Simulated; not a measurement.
## The MXene Hf3N2 with Br ends: bands and core levels

Aim: core-level components, unfolded bands and work function of the MXene Hf3N2 with Br ends.

Main program and level: unnamed code; DFT, PBE, plane-wave PAW, default files, scalar-relativistic, in the first sound run; inputs show where later runs differ.

### Step 1. Starting point

The cell holds 7 atoms: 2 Br, 3 Hf and 2 N. Cell: a = 3.250 Å, b = 3.250 Å, c = 23.500 Å, α = 90.0°, β = 90.0°, γ = 120.0°. It derives from Hf3N2. How the cell was made: MXene sheet; termination: Br; lattice typed at the start. Regions: L1, 1 atom (1 Br); L2, 1 atom (1 Hf); L3, 1 atom (1 N); in, 2 atoms (1 Hf and 1 N); rest, 2 atoms (1 Hf and 1 Br). Vacuum lies along c.

### Step 2. Relaxation

The cut or typed positions aren't at rest, and spectra shift with geometry, so the relaxation comes first.

input.yaml reads:

```yaml
crystal:
  lattice:
    - [3.25, 0.0, 0.0]
    - [-1.625, 2.8145825623, 0.0]
    - [0.0, 0.0, 23.5]
  atoms:
    - { symbol: Br, position: [0.666666667, 0.333333333, 0.680851064] }
    - { symbol: Hf, position: [0.333333333, 0.666666667, 0.60212766] }
    - { symbol: "N", position: [0.0, 0.0, 0.55106383] }
    - { symbol: Hf, position: [0.666666667, 0.333333333, 0.5] }
    - { symbol: "N", position: [0.333333333, 0.666666667, 0.44893617] }
    - { symbol: Hf, position: [0.0, 0.0, 0.39787234] }
    - { symbol: Br, position: [0.666666667, 0.333333333, 0.319148936] }
kpoints:
  mp_grid: { grid: [12, 12, 1] }
scf:
  occupations: { method: fermi_dirac, width: 0.05 }
  n_extra_bands: 8
hamiltonian:
  xc: pbe
  pseudopotentials: { kind: paw }
output:
  forces: true
  write_potential: true
  volumetric_format: []
relax:
  f_tol: 0.03
  max_steps: 45
  cell: { fix: [c, alpha, beta] }
```

On the command line:

```sh
$ dft run input.yaml --threads 8 --pin off --max-ram 12288MiB --backend cpu --events-out ev --progress --plain --runs-dir out
```

Numbers of over 12 decimals in the logs are rounded to 6 here.

Log:

```text
scf.n_extra_bands = 8 over 51 filled bands (N_el = 102.0): the run solves 59 bands
Engine: dft, aarch64-unknown-linux-gnu
Pseudopotentials: kind: paw
Pseudopotential: Br, paw, valence charge 7, recommended cutoff 420 eV (normal), Br.paw
Pseudopotential: Hf, paw, valence charge 26, recommended cutoff 420 eV (normal), Hf.paw
Pseudopotential: N, paw, valence charge 5, recommended cutoff 420 eV (normal), N.paw
Functional definition: PBE
  parameter kappa = 0.804
  parameter beta = 0.066725
  exchange = pbe_x(kappa = kappa, mu = beta*pi^2/3)
  correlation = pbe_c(beta = beta)
Crystal: 7 atoms, lattice volume = 214.964 Å³
Basis set: ecut = 420 eV, 4279 PW (Γ), exchange–correlation on 48×48×320 points (8 copies of the dense FFT grid, shifted against one another)
Bands: 59, of which v1, the nominal top of the filled ones, is band 51 counted from 1 (50 counted from 0)
Symmetry: 12 space group operations
Space group: P-3m1 (ITA 164), of the structure as read, at distance tolerance 6.0e-5 Å
k-points: 19 of 144
Non-local potential: Br, projectors of the file, l = 0: 2, l = 1: 2, l = 2: 2
Non-local potential: Hf, projectors of the file, l = 0: 3, l = 1: 2, l = 2: 2, l = 3: 3
Non-local potential: N, projectors of the file, l = 0: 2, l = 1: 2, l = 2: 1
PAW form: soft (Blöchl's): semilocal exchange-correlation on the pseudo side does not see the compensation charge
PAW one-centre angular grid: Br, 110 points (default); XC on 64 Gauss nodes
PAW one-centre angular grid: Hf, 590 points (default); XC on 64 Gauss nodes
PAW one-centre angular grid: N, 110 points (default); XC on 64 Gauss nodes
Initial density: superposition of atomic densities (neutral atoms: chi_scale 0, normalization atom), corrected by the library's trained network
Initial wavefunctions: pseudopotential atomic-orbital guess
Functional: x = pbe(κ = 0.804, μ = 0.219515), c = pbe(β = 0.066725)
SCF iter   1: F=—  HF=-53507.255951 eV  |F-HF|=—  |Δ(HF+E_count)|=         —  Δρ=5.45e-3  dr2=9.84e-2  ethr=1.77e-3  ⟨swp⟩=8.8  Hψ=5011  notcnv=0  defer=6
preconditioner: auto → LDOS  [insulator: Δε(μ)=0.164 eV  Ē_g=16.814 eV  σ=0.050 eV  W_gap=0.53  n_scr=60 (ndim 8)  ℏωp=24.8 eV  f_vac=0.515  D(μ)=1.89/eV (n_scr^D=8)  ε∞_Penn≈3.2  β→1.0]
SCF iter   2: F=—  HF=-53507.260723 eV  |F-HF|=—  |Δ(HF+E_count)|=   4.77e-3  Δρ=4.78e-3  dr2=4.97e-2  ethr=9.65e-5  ⟨swp⟩=3.2  Hψ=2528  notcnv=0  defer=32
SCF iter   3: F=—  HF=-53507.249415 eV  |F-HF|=—  |Δ(HF+E_count)|=   1.13e-2  Δρ=7.91e-4  dr2=1.58e-3  ethr=4.87e-5  ⟨swp⟩=2.8  Hψ=2102  notcnv=0  defer=32
SCF iter   4: F=—  HF=-53507.249309 eV  |F-HF|=—  |Δ(HF+E_count)|=   1.06e-4  Δρ=2.48e-4  dr2=1.49e-4  ethr=1.55e-6  ⟨swp⟩=2.8  Hψ=2405  notcnv=0  defer=32
SCF iter   5: F=—  HF=-53507.249275 eV  |F-HF|=—  |Δ(HF+E_count)|=   3.36e-5  Δρ=7.68e-5  dr2=1.14e-5  ethr=1.46e-7  ⟨swp⟩=2.4  Hψ=1955  notcnv=0  defer=32
SCF iter   6: F=—  HF=-53507.249138 eV  |F-HF|=—  |Δ(HF+E_count)|=   1.37e-4  Δρ=2.98e-5  dr2=1.52e-6  ethr=1.12e-8  ⟨swp⟩=2.6  Hψ=2194  notcnv=0  defer=32
SCF iter   7: F=—  HF=-53507.249139 eV  |F-HF|=—  |Δ(HF+E_count)|=   7.58e-7  Δρ=1.04e-5  dr2=1.70e-7  ethr=1.49e-9  ⟨swp⟩=3.1  Hψ=2313  notcnv=0  defer=32
SCF iter   8: F=-53507.249139 eV  HF=-53507.249139 eV  |F-HF|=1.04e-8  |Δ(HF+E_count)|=   2.64e-7  Δρ=2.37e-6  dr2=8.64e-9  ethr=9.80e-11  ⟨swp⟩=13.1  Hψ=11427  notcnv=0
SCF 1 converged in 8 iterations: F = -53507.249139 eV  dr2 = 8.64e-9
  greatest PAW one-centre occupation: 0.998 electrons in one spin orbital (limit 2), on the Hf atom at site 3 (counted from 0), in its partial waves of l = 0
relax step   1: F+E_penalty+E_count = -53507.24913904 eV  Δ(F+E_penalty+E_count) = +0.000e0 eV  max|allowed force component| = 1.513e0 eV/Å  Δτ_max = 0.0000 Å  P = +8.571 GPa  Ω = 214.964 Å³  fix = [c, alpha, beta]  reactions: c +9.520 GPa  (8 SCF iters, dr2 threshold 1.00e-7 eV, accepted)
Crystal: 7 atoms, lattice volume = 229.305 Å³
Basis set: ecut = 420 eV, 4531 PW (Γ), exchange–correlation on 48×48×320 points (8 copies of the dense FFT grid, shifted against one another)
Initial density: handed on by an earlier stage of this run
Initial wavefunctions: those handed on with the density
iter 1 solved again at ethr=1.22e-3 eV; its pass at ethr=3.10e-3 eV (dr2=1.24e0 eV) is discarded
SCF iter   1: F=—  HF=-53507.976690 eV  |F-HF|=—  |Δ(HF+E_count)|=         —  Δρ=1.10e-2  dr2=1.26e0  ethr=1.22e-3  ⟨swp⟩=2.0  Hψ=5710  notcnv=0
preconditioner: auto → LDOS  [metal: Δε(μ)=0.051 eV  Ē_g=16.528 eV  σ=0.050 eV  W_gap=0.25  n_scr=58 (ndim 8)  ℏωp=24.0 eV  f_vac=0.501  D(μ)=2.49/eV (n_scr^D=10)  β→1.0]
SCF iter   2: F=—  HF=-53507.845116 eV  |F-HF|=—  |Δ(HF+E_count)|=   1.32e-1  Δρ=8.10e-3  dr2=1.58e-1  ethr=1.22e-3  ⟨swp⟩=3.9  Hψ=2678  notcnv=0  defer=3
SCF iter   3: F=—  HF=-53507.804315 eV  |F-HF|=—  |Δ(HF+E_count)|=   4.08e-2  Δρ=2.45e-3  dr2=1.98e-2  ethr=1.55e-4  ⟨swp⟩=3.5  Hψ=2396  notcnv=0  defer=18
SCF iter   4: F=—  HF=-53507.800189 eV  |F-HF|=—  |Δ(HF+E_count)|=   4.13e-3  Δρ=4.45e-4  dr2=1.08e-3  ethr=1.94e-5  ⟨swp⟩=2.2  Hψ=1958  notcnv=0  defer=18
SCF iter   5: F=—  HF=-53507.800045 eV  |F-HF|=—  |Δ(HF+E_count)|=   1.44e-4  Δρ=2.34e-4  dr2=8.75e-5  ethr=1.06e-6  ⟨swp⟩=2.1  Hψ=2023  notcnv=0  defer=18
SCF iter   6: F=—  HF=-53507.799884 eV  |F-HF|=—  |Δ(HF+E_count)|=   1.61e-4  Δρ=7.69e-5  dr2=1.47e-5  ethr=8.58e-8  ⟨swp⟩=2.5  Hψ=2178  notcnv=0  defer=18
SCF iter   7: F=—  HF=-53507.799893 eV  |F-HF|=—  |Δ(HF+E_count)|=   8.63e-6  Δρ=2.30e-5  dr2=8.31e-7  ethr=1.44e-8  ⟨swp⟩=2.2  Hψ=1894  notcnv=0  defer=18
SCF iter   8: F=-53507.799895 eV  HF=-53507.799894 eV  |F-HF|=7.56e-8  |Δ(HF+E_count)|=   1.52e-6  Δρ=6.60e-6  dr2=8.48e-8  ethr=6.86e-10  ⟨swp⟩=12.0  Hψ=10914  notcnv=0
SCF 2 converged in 8 iterations: F = -53507.799895 eV  dr2 = 8.48e-8
  Residual-converged pass: ⟨swp⟩=1.0  Hψ=1197  notcnv=0  max |occ|·‖R‖ = 7.0e-9 eV (tolerance 1.0e-8 eV)  dr2=8.48e-8  dr2_onsite=3.25e-8  max |Δocc| = 8.5e-11
relax step   2: F+E_penalty+E_count = -53507.79989456 eV  Δ(F+E_penalty+E_count) = -5.508e-1 eV  max|allowed force component| = 5.191e-1 eV/Å  Δτ_max = 0.1947 Å  P = -0.650 GPa  Ω = 229.305 Å³  energy of the carried Pulay correction = -1.036e-2 eV  fix = [c, alpha, beta]  reactions: c -0.906 GPa  (8 SCF iters, dr2 threshold 7.00e-7 eV, accepted)
Crystal: 7 atoms, lattice volume = 228.518 Å³
Basis set: ecut = 420 eV, 4507 PW (Γ), exchange–correlation on 48×48×320 points (8 copies of the dense FFT grid, shifted against one another)
iter 1 solved again at ethr=1.82e-5 eV; its pass at ethr=3.10e-3 eV (dr2=1.85e-2 eV) is discarded
[...]
relax step   5: F+E_penalty+E_count = -53507.85405816 eV  Δ(F+E_penalty+E_count) = -1.145e-2 eV  max|allowed force component| = 1.483e-1 eV/Å  Δτ_max = 0.0288 Å  P = +0.265 GPa  Ω = 232.982 Å³  energy of the carried Pulay correction = -1.291e-2 eV  fix = [c, alpha, beta]  reactions: c +0.511 GPa  (6 SCF iters, dr2 threshold 7.00e-7 eV, accepted)
relax step   6: F+E_penalty+E_count = -53507.85752131 eV  Δ(F+E_penalty+E_count) = -3.463e-3 eV  max|allowed force component| = 2.309e-2 eV/Å  Δτ_max = 0.0219 Å  P = +0.055 GPa  Ω = 232.845 Å³  energy of the carried Pulay correction = -1.281e-2 eV  fix = [c, alpha, beta]  reactions: c -0.065 GPa  (5 SCF iters, dr2 threshold 7.00e-7 eV, accepted)
relax step   7: F+E_penalty+E_count = -53507.85708408 eV  Δ(F+E_penalty+E_count) = +4.372e-4 eV  max|allowed force component| = 8.516e-3 eV/Å  Δτ_max = 0.0084 Å  P = -0.066 GPa  Ω = 233.728 Å³  energy of the carried Pulay correction = -1.342e-2 eV  fix = [c, alpha, beta]  reactions: c -0.028 GPa  (6 SCF iters, dr2 threshold 3.34e-8 eV, accepted)
relax step   8: F+E_penalty+E_count = -53507.85744148 eV  Δ(F+E_penalty+E_count) = -3.574e-4 eV  max|allowed force component| = 3.869e-3 eV/Å  Δτ_max = 0.0034 Å  P = -0.011 GPa  Ω = 233.360 Å³  energy of the carried Pulay correction = -1.317e-2 eV  fix = [c, alpha, beta]  reactions: c -0.039 GPa  (5 SCF iters, dr2 threshold 1.83e-8 eV, accepted)
relax step   9: F+E_penalty+E_count = -53507.87630987 eV  Δ(F+E_penalty+E_count) = -1.887e-2 eV  max|allowed force component| = 1.250e-3 eV/Å  Δτ_max = 0.0000 Å  P = +0.075 GPa  Ω = 233.360 Å³  fix = [c, alpha, beta]  reactions: c -0.003 GPa  stress off target by 1.13e-1 GPa on what of the cell is left free  SCF on the basis re-selected at this cell (its energy is not comparable with the rows above)  (7 SCF iters)
relax step  10: F+E_penalty+E_count = -53507.87620847 eV  Δ(F+E_penalty+E_count) = +1.014e-4 eV  max|allowed force component| = 4.357e-3 eV/Å  Δτ_max = 0.0040 Å  P = -0.001 GPa  Ω = 233.863 Å³  energy of the carried Pulay correction = -3.017e-4 eV  fix = [c, alpha, beta]  reactions: c -0.009 GPa  (6 SCF iters, dr2 threshold 3.22e-8 eV, accepted)
iter 1 solved again at ethr=1.47e-6 eV; its pass at ethr=3.10e-3 eV (dr2=1.50e-3 eV) is discarded
SCF iter   1: F=—  HF=-53507.876629 eV  |F-HF|=—  |Δ(HF+E_count)|=         —  Δρ=6.85e-6  dr2=3.08e-8  ethr=1.47e-6  ⟨swp⟩=4.0  Hψ=8172  notcnv=0
eigensolver tolerance schedule: the retry pair's looser diagonalisation over-reported the residual by 48828.54 of it (diagonalisation noise at an unbounded share of the residual, at the tolerance the schedule requests for it); recorded, not acted on — ethr = c·dr2/N_el stays at c = 1.0e-1
preconditioner: auto → LDOS  [insulator: Δε(μ)=0.124 eV  Ē_g=16.590 eV  σ=0.050 eV  W_gap=0.53  n_scr=58 (ndim 8)  ℏωp=23.8 eV  f_vac=0.510  D(μ)=1.75/eV (n_scr^D=8)  ε∞_Penn≈3.1  β→1.0]
SCF iter   2: F=—  HF=-53507.876519 eV  |F-HF|=—  |Δ(HF+E_count)|=   1.10e-4  Δρ=5.66e-6  dr2=7.41e-8  ethr=3.02e-11  ⟨swp⟩=5.5  Hψ=4624  notcnv=0
SCF iter   3: F=—  HF=-53507.876519 eV  |F-HF|=—  |Δ(HF+E_count)|=   5.29e-8  Δρ=2.08e-6  dr2=5.79e-9  ethr=3.02e-11  ⟨swp⟩=2.0  Hψ=2098  notcnv=0
SCF iter   4: F=—  HF=-53507.876519 eV  |F-HF|=—  |Δ(HF+E_count)|=   1.73e-9  Δρ=7.15e-7  dr2=4.73e-10  ethr=5.68e-12  ⟨swp⟩=2.0  Hψ=2093  notcnv=0
SCF iter   5: F=—  HF=-53507.876519 eV  |F-HF|=—  |Δ(HF+E_count)|=  5.82e-10  Δρ=2.45e-7  dr2=2.35e-10  ethr=1.00e-12  ⟨swp⟩=2.9  Hψ=2139  notcnv=0
SCF iter   6: F=-53507.876519 eV  HF=-53507.876519 eV  |F-HF|=1.46e-11  |Δ(HF+E_count)|=  1.02e-10  Δρ=4.37e-8  dr2=6.89e-12  ethr=1.00e-12  ⟨swp⟩=9.6  Hψ=7610  notcnv=0
SCF 11 converged in 6 iterations: F = -53507.876519 eV  dr2 = 6.89e-12
relax step  11: F+E_penalty+E_count = -53507.87651897 eV  Δ(F+E_penalty+E_count) = -3.105e-4 eV  max|allowed force component| = 4.392e-3 eV/Å  Δτ_max = 0.0000 Å  P = -0.000 GPa  Ω = 233.863 Å³  fix = [c, alpha, beta]  reactions: c -0.009 GPa  stress off target by 4.49e-3 GPa on what of the cell is left free  SCF on the basis re-selected at this cell (its energy is not comparable with the rows above)  (6 SCF iters)
basis re-selected at this cell: Δ(F+E_penalty+E_count) = -3.105e-4 eV, ΔP = +0.001 GPa vs the last step (what re-selecting the basis moved, of the pressure what is left beyond the Pulay correction that the steps carried, after the strain that the cell walked since its last selection, with what the two solves' SCF thresholds leave and, on support functions, any second-order correction that the steps lacked; it is no m [...]
WARN: The output density's exchange-correlation potential varies sharply where the density is thin. Do not read a vacuum level from v_tot or v_xc, or from such a field of the output density. On a cell that repeats whose density bears no net charge and no dipole along the vacuum's axis use v_es (v_loc + v_h of the components); under efield.dipole_correction with no amplitude use v_es + v_field, which holds any externa [...]
SCF converged after 6 iterations
Free energy (F): -53507.876519 eV
Harris-Foulkes:  -53507.876519 eV  (|F-HF|=1.46e-11)
Internal energy: -53507.860793 eV  (E = F + TS)
E sigma→0 (E₀):  -53507.868656 eV
Entropy (-TS):   -0.015726 eV (-2.247 meV/atom)
Fermi energy:    6.803504 eV
--- Per-component energies (eV) ---
  E_band       = -1066.734839
  E_kinetic    = 1802.163915
  E_local      = -171273.309947  (includes V_loc(G=0)·N_el)
  E_nonlocal   = -3501.455165
  E_hartree    = 84426.349635
  E_xc         = -1551.275648
  E_vxc        = -1162.041990  (∫ρ·V_xc dr)
  E_paw        = -25527.560235  (= ΣΔE_a)
  E_vpaw       = 4215.209435  (= ΣTr[D̂ρ^β])
  E_aug_tail   = 0.000184  (compensation charges beyond the density's cutoff)
  E_ewald      = 62117.226468
  E_smearing   = -0.015726  (= −TS)
  E_closure    = -0.000000  (closes the sum)
  Σ components = -53507.876519   (vs F -53507.876519, Δ=0.00e0)
--- Forces (eV/Å), atoms counted from 1 ---
  atom   1  Br     0.00000000     0.00000000     0.00048593
  atom   2  Hf     0.00000000     0.00000000    -0.00439176
  atom   3  N     -0.00000000    -0.00000000     0.00117735
  atom   4  Hf     0.00000000     0.00000000     0.00000000
  atom   5  N     -0.00000000     0.00000000    -0.00117735
  atom   6  Hf     0.00000000    -0.00000000     0.00439176
  atom   7  Br     0.00000000    -0.00000000    -0.00048593
  max |Σ_I F_I| component: 9.25e-18 eV/Å
--- Stress (GPa, compression-positive) ---
        0.004492       0.000000       0.000000
        0.000000       0.004492      -0.000000
        0.000000      -0.000000      -0.009074
  P = ⅓ Tr σ = -0.0000 GPa (-0.000 kbar)
--- Band table (eV; the first three rows and the last of 19) ---
  k-point 0: bands = [... 47 lower, 3.8256, 3.8256, 6.1111, 6.1111, 6.9767, 7.5040, 7.5534, 7.7250, ... 4 higher]
  k-point 1: bands = [... 47 lower, 3.5402, 3.6830, 5.8637, 6.2795, 6.8419, 7.6224, 7.6968, 7.8352, ... 4 higher]
  k-point 2: bands = [... 47 lower, 3.2847, 3.3875, 5.2652, 6.5870, 6.7179, 7.6679, 7.7914, 8.1186, ... 4 higher]
  k-point 18: bands = [... 47 lower, 1.7279, 1.7279, 6.5774, 6.7056, 6.7056, 7.4772, 8.1614, 8.1614, ... 4 higher]
--- Relaxed structure (9 steps of the walk, 9 accepted, 2 SCFs on fresh bases) ---
  F+E_penalty+E_count = -53507.87651897 eV   max|allowed force component| = 4.392e-3 eV/Å   (the final SCF, on the basis selected at the relaxed cell)
  cell:  # Å, volume = 233.8628 Å³
    - [3.389857, 0, 0]
    - [-1.694928, 2.935702, 0]
    - [0, 0, 23.5]
  atoms:
    - { symbol: Br, position: [0.666667, 0.333333, 0.684749] }
    - { symbol: Hf, position: [0.333333, 0.666667, 0.600767] }
    - { symbol: N, position: [9.517830127620113e-18, -2.9077269684870345e-17, 0.555859] }
    - { symbol: Hf, position: [0.666667, 0.333333, 0.5] }
    - { symbol: N, position: [0.333333, 0.666667, 0.444141] }
    - { symbol: Hf, position: [1.1356071656587668e-17, -2.9077269684870376e-17, 0.399233] }
    - { symbol: Br, position: [0.666667, 0.333333, 0.315251] }
```

Elapsed: 37 s, on 8 threads of Arm Neoverse N1, shared host; peak memory 1.1 GiB.

Relaxation path:

```
step  energy less that of the first step (eV)  largest force component (eV/Å)  pressure (GPa)  volume (Å³)
   1                                   0.0000                          1.5133            8.57       214.96
   2                                  -0.5508                          0.5191           -0.65       229.31
   3                                  -0.5756                          0.2779           -0.25       228.52
   4                                  -0.5935                          0.2845            0.15       231.49
   5                                  -0.6049                          0.1483            0.26       232.98
   6                                  -0.6084                          0.0231            0.06       232.85
   7                                  -0.6079                          0.0085           -0.07       233.73
   8                                  -0.6083                          0.0039           -0.01       233.36
  9*                                  -0.6272                          0.0013            0.07       233.36
  10                                  -0.6271                          0.0044            0.00       233.86
 11*                                  -0.6274                          0.0044            0.00       233.86
```

Relaxation steps marked * repeat the geometry before them on a plane-wave basis chosen anew for their cell, so energy and pressure can jump there.

Forces are held to the 12 operations that the run works with; a distortion that breaks them can't arise in this run.

| cell as run | before | after | change |
| --- | --- | --- | --- |
| a (Å) | 3.250 | 3.390 | +4.3 % |
| b (Å) | 3.250 | 3.390 | +4.3 % |

The atoms that moved most (Å, along periodic axes as changes of fractional coordinates times the final cell, across vacuum about the mean position):

```csv
atom,dx,dy,dz,length
N3,0.000,0.000,0.113,0.113
N5,0.000,0.000,-0.113,0.113
Br7,0.000,0.000,-0.092,0.092
Br1,0.000,0.000,0.092,0.092
Hf2,0.000,0.000,-0.032,0.032
Hf6,0.000,0.000,0.032,0.032
```

This step gave:

```
free energy               : -53507.8765 eV
energy at zero smearing   : -53507.8687 eV
smearing term TS          : 0.01573 eV
Fermi energy              : 6.804 eV
symmetry operations       : 12
pressure                  : -2.99e-5 GPa
work function, upper face : 3.218 eV
work function, lower face : 3.218 eV
```

The relaxation ends with a largest force component of 0.0044 eV/Å.

[end of part 1 of 5]

[Logs are printed without paths, hosts, clocks, repeated set-up lines and the standing remarks that a program may print on its own settings, such as how far it seeks lower states.]

[Hosts, paths, dates, database ids (printed as entryN), source tags and the programs' standing remarks are cut or masked in the printed files.]

[Maps of the electrostatic potential energy from the program leave out the sawtooth potential of an applied field or a dipole correction, so their vacuum need not be flat; work functions include it.]
